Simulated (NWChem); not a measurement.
A series in which one site is exchanged, each optimised at PBE0/def2-SVP with NWChem, gas phase unless a solvent is named. All stand in one matching conformer (torsions within 35°), which need not be the lowest. For some, no frequency run checked for a minimum. def2 effective core potentials on In; no spin-orbit coupling.

A: [CH3][Ga]([OH])[Cl] (CH4ClGaO; site = Ga)
B: [CH3][In]([OH])[Cl] (CH4ClInO; site = In)
C: [CH3][Al]([OH])[Cl] (CH$_{4}$AlClO; site = Al)
D: CB(O)Cl (CH₄BClO; site = B)

| quantity | A | B | C | D |
|---|---|---|---|---|
| dipole (D), PBE0/def2-SVP | ? | 2.19 | 0.76 | 0.67 |
| orbital gap (eV), PBE0/def2-SVP | ? | 7.03 | 8.55 | 9.15 |
| static polarisability, PBE/def2-SVPD (bohr³) | ? | 71.3 | 58.1 | 47.6 |
| lowest singlet excitation, PBE/def2-SVPD, TDA (eV) | ? | 4.77 | 6.25 | 6.62 |

**Question.** What belongs in the gaps?

**Answer.** 
- dipole (D), PBE0/def2-SVP, A: 1.19
- orbital gap (eV), PBE0/def2-SVP, A: 8.06
- static polarisability, PBE/def2-SVPD (bohr³), A: 61.4
- lowest singlet excitation, PBE/def2-SVPD, TDA (eV), A: 5.93
